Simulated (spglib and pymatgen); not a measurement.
## Tl₂Ni₃S₂ in R-3m

Space group R-3m, hexagonal axes (No. 166); a = b = 5.4962 Å, c = 13.8305 Å, α = β = 90.00°, γ = 120.00°

```tsv
atom	site	symmetry	x	y	z
Tl	3a	-3m	0.0000	0.0000	0.0000
Tl	3b	-3m	0.0000	0.0000	0.5000
Ni	9e	.2/m	0.0000	0.5000	0.0000
S	6c	3m	0.0000	0.0000	0.2280
```

Problem. Decompose the zone-centre vibrations into irreducible representations and say which are IR or Raman active.

Solution. Point group -3m, 7 atoms in the primitive cell, 21 modes. Γ = A1g + Eg + A1u + 5A2u + 6Eu. Acoustic: A2u + Eu. IR active: 4A2u + 5Eu. Raman active: A1g + Eg. Silent: A1u. (Labels as in phonopy's character tables, standard setting.)

The structure is the DFT-relaxed one (GGA, GGA+U or r2SCAN) of Materials Project entry mp-554212. Worked out with spglib and pymatgen to 0.01 Å.
